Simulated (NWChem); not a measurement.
C$_{4}$H$_{9}$NSi; SMILES [SiH3]/C=N/C1CC1

```xyz
15

Si     0.0051     2.6097    -0.1870
C     -0.0222     0.8924     0.5947
N      0.0041    -0.1493    -0.1380
C     -0.0167    -1.4240     0.4619
C     -0.7335    -2.5149    -0.2949
C      0.7544    -2.5138    -0.2413
H     -1.2173     3.3709     0.2225
H      1.1941     3.3722     0.3093
H      0.0587     2.4923    -1.6714
H     -0.0617     0.8005     1.7048
H     -0.0563    -1.4607     1.5626
H     -1.2112    -2.2104    -1.2288
H     -1.2863    -3.2510     0.2941
H      1.2977    -2.2085    -1.1383
H      1.2644    -3.2491     0.3861
```
Atoms are numbered in this order, from 1.

Computed with NWChem. Pople sets run with spherical d functions. Coordinates come from a PBE0/def2-SVP optimisation. GIAO values for the isolated, static molecule; σ is the absolute isotropic shielding, δ = σ(reference) − σ with the isolated reference molecule computed at the same levels (13C: tetramethylsilane, 1H: tetramethylsilane, 15N: ammonia).

For level PBE/pcSseg-1:

```
Property     Result
-----------  ------
δ C2 (ppm)    166.3
δ N3 (ppm)    455.6
δ C5 (ppm)     15.6
δ H10 (ppm)    8.64
δ H12 (ppm)    1.18
δ H13 (ppm)    1.07
```

Task: What are these values for level Hartree-Fock/6-31G*?

Result: The δ C2 (ppm) is 159.1. The δ N3 (ppm) is 424.1 and the δ C5 (ppm) is 8.5. The δ H10 (ppm) is 8.31 and the δ H12 (ppm) is 1.06. The δ H13 (ppm) is 0.86.
